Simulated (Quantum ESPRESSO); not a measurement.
```xyz
10
Lattice="0.0000 5.7313 5.7313 5.7313 0.0000 5.7313 5.7313 5.7313 0.0000" Properties=species:S:1:pos:R:3 pbc="T T T"
Rb     8.5969     8.5969     8.5969
Rb     2.8656     2.8656     2.8656
Na     5.7313     5.7313     5.7313
Sb     0.0000     0.0000     0.0000
Br     2.8106     5.7313     5.7313
Br     8.6519     5.7313     5.7312
Br     5.7313     2.8106     5.7313
Br     5.7313     8.6519     5.7313
Br     5.7313     5.7313     2.8106
Br     5.7313     5.7313     8.6519
```
The geometry is a computed Materials Project entry, not a measured one. It is Rb2NaSbBr6 in Fm-3m; whether this form has been observed was not checked. Stability against distortions was not tested.

A lattice sum over point charges, one formal value an element (Rb +1, Na +1, Sb +3, Br -1), with no Sternheimer factor, costs far less than a self-consistent run. Taken along the main axis of each site's self-consistent tensor, it gives:

| site | V along that axis, point charges (a.u.) |
|---|---|
| Br (atoms 5, 6, 7, 8, 9, 10) | 0.035 |

Q: How do the values of PBE PAW (JTH datasets; density from pw.x of a modified build of Quantum ESPRESSO, gradients reconstructed from it by a script) compare?

A: 
```csv
site,"Vzz, PAW (a.u.)",PAW over point charges
Br,2.466,70
```
  Cores are frozen. Against all-electron runs on small test molecules, this scheme's |Vzz| missed by −5 % on Br.
